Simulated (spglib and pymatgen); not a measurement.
Simulated powder pattern, Cu Kα1, λ = 1.54056 Å (kinematic, ideal powder, no thermal factors, no anomalous dispersion; the 14 strongest lines at most, above 1 %, up to 2θ = 90°):

```
2θ (°)  I/Imax (%)
------  ----------
28.99          100
30.04           63
39.87           14
40.33           15
43.00           32
50.71           18
52.69           39
60.07           15
62.44         10.0
70.28          8.3
70.83           10
76.69          7.3
84.49          8.6
86.05           10
```

Q: To which candidate does the pattern belong?
A) Ba2ZrO4, I4/mmm (No. 139), a = b = 4.2035 Å, c = 13.5566 Å, α = β = γ = 90.00°
B) Zr(MoO4)2, P-3m1 (No. 164), a = b = 5.8798 Å, c = 6.0120 Å, α = β = 90.00°, γ = 120.00°
C) SrZrO3, I4/mcm (No. 140), a = b = 5.7697 Å, c = 8.3686 Å, α = β = γ = 90.00°
D) Ba3Zr2O7, I4/mmm (No. 139), a = b = 4.2111 Å, c = 21.9467 Å, α = β = γ = 90.00°

A: A, Ba2ZrO4, I4/mmm (No. 139), a = b = 4.2035 Å, c = 13.5566 Å, α = β = γ = 90.00°

Other candidates: Ba3Zr2O7, DFT-relaxed, Materials Project mp-755895; SrZrO3, DFT-relaxed, Materials Project mp-5076; Zr(MoO4)2, DFT-relaxed, Materials Project mp-510456.

Structure: Materials Project mp-8335, relaxed with DFT. Analysis: spglib and pymatgen, 0.01 Å.
